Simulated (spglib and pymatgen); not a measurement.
Space group R3, hexagonal axes (No. 146); a = 6.115 Å, b = 6.115 Å, c = 14.643 Å, α = 90.00°, β = 90.00°, γ = 120.00°

| atom | site | symmetry | x | y | z |
|---|---|---|---|---|---|
| Ba | 3a | 3. | 0.0000 | 0.0000 | 0.7498 |
| Sr | 3a | 3. | 0.0000 | 0.0000 | 0.2602 |
| Sb | 3a | 3. | 0.0000 | 0.0000 | 0.5005 |
| Bi | 3a | 3. | 0.0000 | 0.0000 | 0.0007 |
| O | 9b | 1 | 0.0317 | 0.4337 | 0.2452 |
| O | 9b | 1 | 0.2427 | 0.3655 | 0.0844 |

**Question.** List all atoms of the conventional cell.

**Answer.** 30 atoms, in fractional coordinates:

```tsv
atom	x	y	z
Ba	0.0000	0.0000	0.7498
Ba	0.3333	0.6667	0.4165
Ba	0.6667	0.3333	0.0831
Sr	0.0000	0.0000	0.2602
Sr	0.3333	0.6667	0.9269
Sr	0.6667	0.3333	0.5935
Sb	0.0000	0.0000	0.5005
Sb	0.3333	0.6667	0.1672
Sb	0.6667	0.3333	0.8338
Bi	0.0000	0.0000	0.0007
Bi	0.3333	0.6667	0.6674
Bi	0.6667	0.3333	0.3340
O	0.0317	0.4337	0.2452
O	0.0687	0.3016	0.5785
O	0.2330	0.9313	0.5785
O	0.3650	0.1004	0.9119
O	0.4020	0.9683	0.2452
O	0.5663	0.5980	0.2452
O	0.6984	0.7670	0.5785
O	0.7353	0.6350	0.9119
O	0.8996	0.2647	0.9119
O	0.1228	0.7573	0.0844
O	0.2427	0.3655	0.0844
O	0.3012	0.2105	0.4177
O	0.4561	0.4240	0.7511
O	0.5760	0.0322	0.7511
O	0.6345	0.8772	0.0844
O	0.7895	0.0906	0.4177
O	0.9094	0.6988	0.4177
O	0.9678	0.5439	0.7511
```

Coordinates from mp-1227677 of the Materials Project (computed, not measured). (spglib and pymatgen; tolerance 0.01 Å.)
